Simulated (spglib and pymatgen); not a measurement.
An unreduced description of a crystal follows.

```
Sr3La(NiO4)2
1.0
   -8.25413     0.30437    -2.77407
   -5.70897    -1.67190   -10.86947
    1.51842    -1.32079     6.46822
La Ni O Sr
1 2 8 3
Direct
  0.38449   0.08995   0.52102
  0.38449   0.44846   0.52102
  0.88449   0.44956   0.02102
  0.13934   0.95452   0.27605
  0.62964   0.46422   0.78575
  0.38449   0.60973   0.52102
  0.38449   0.28408   0.52102
  0.13934   0.44464   0.25629
  0.88449   0.61126   0.02102
  0.62964   0.95434   0.76599
  0.88449   0.29270   0.02102
  0.88449   0.09264   0.02102
  0.88449   0.81227   0.02102
  0.38449   0.80943   0.52102
```

Problem. Reduce this cell to its standard setting and name the space group.

Solution. Orthorhombic, point group mm2, Pearson symbol oS28; the primitive cell holds 14 atoms. Sites, in one of the equivalent choices of origin:

Space group Amm2 (No. 38); a = 5.4801 Å, b = 5.4789 Å, c = 12.3908 Å, α = β = γ = 90.00°

```
atom  site  symmetry       x       y       z
----  ----  --------  ------  ------  ------
Sr      2a       mm2  0.0000  0.0000  0.3586
Sr      2a       mm2  0.0000  0.0000  0.6390
Sr      2b       mm2  0.5000  0.5000  0.6418
La      2b       mm2  0.5000  0.5000  0.3613
Ni      2b       mm2  0.5000  0.5000  0.0028
Ni      2a       mm2  0.0000  0.0000  0.0017
O       8f         1  0.2549  0.2549  0.4968
O       2a       mm2  0.0000  0.0000  0.1586
O       2b       mm2  0.5000  0.5000  0.1672
O       2b       mm2  0.5000  0.5000  0.8415
O       2a       mm2  0.0000  0.0000  0.8400
```

The structure is the DFT-relaxed one (GGA, GGA+U or r2SCAN) of Materials Project entry mp-1218450. Analysis: spglib and pymatgen, 0.01 Å.
